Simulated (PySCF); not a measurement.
Gas-phase reaction: Ga2O + 4 Cl → 2 GaCl2 + O

Computed with PySCF and rigid-rotor harmonic-oscillator thermochemistry at 1 bar. † marks an energy on the PBE0/def2-TZVP geometry and frequencies; other levels use their own. Open shells (unrestricted): Cl (multiplicity 2), GaCl2 (multiplicity 2), O (multiplicity 3); the rest are closed-shell singlets. Spin-orbit splitting is ignored; it lowers the true energy and changes the entropy of Cl, O. B3LYP is the form with VWN-RPA correlation. Ga: all electrons, no relativistic terms. GaCl2: computed as isolated molecules; such fragments, hydroxides, amides, oligomers or adducts are transient or little studied in the gas.

ωB97M-V/def2-TZVP† gives ΔH°(298 K) = -475 kJ.

Q: What do B3LYP/def2-TZVP†, LDA/def2-TZVP†, PBE0/def2-TZVP give?

A: B3LYP/def2-TZVP†: -420 kJ; LDA/def2-TZVP†: -539 kJ; PBE0/def2-TZVP: -504 kJ. For scale, ΔH°(298 K) is -475 kJ at this level, -476 kJ at ωB97X-V/def2-TZVP†, and runs from -539 to -131 kJ over the 19 levels computed.
